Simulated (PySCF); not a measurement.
Gas-phase reaction: H3SiGeH3 + Ge2H6 ⇌ SiH4 + Ge3H8

Method: PySCF energies plus ideal-gas RRHO corrections (1 bar). † marks an energy on the PBE0/def2-TZVP geometry and frequencies; other levels use their own. 6-31G* has spherical d functions here. All species are closed-shell singlets. B3LYP is the form with VWN-RPA correlation. Ge: all electrons, no relativistic terms. The harmonic model lacks anharmonicity and excited electronic states, which grow with temperature; levels with a mode under 35 cm⁻¹ are left out. Internal rotation in H3SiGeH3, Ge2H6, Ge3H8 is treated as a harmonic vibration of one conformer, which makes the entropy rough.

ΔH° and ΔS° at 298 K: B3LYP/6-31G* -17 kJ, 0 J/K; BLYP/def2-TZVP† -18 kJ, -1 J/K; HF/def2-TZVP† -20 kJ, -1 J/K.

With the heat capacities included, give log10 K (1 bar) at 500, 600, 1000, 1800, 2000 K from B3LYP/6-31G*, BLYP/def2-TZVP†, HF/def2-TZVP†.


```tsv
T (K)	B3LYP/6-31G*	BLYP/def2-TZVP†	HF/def2-TZVP†
500	1.8	1.8	2.0
600	1.5	1.5	1.7
1000	0.9	0.8	1.0
1800	0.5	0.4	0.5
2000	0.4	0.4	0.4
```
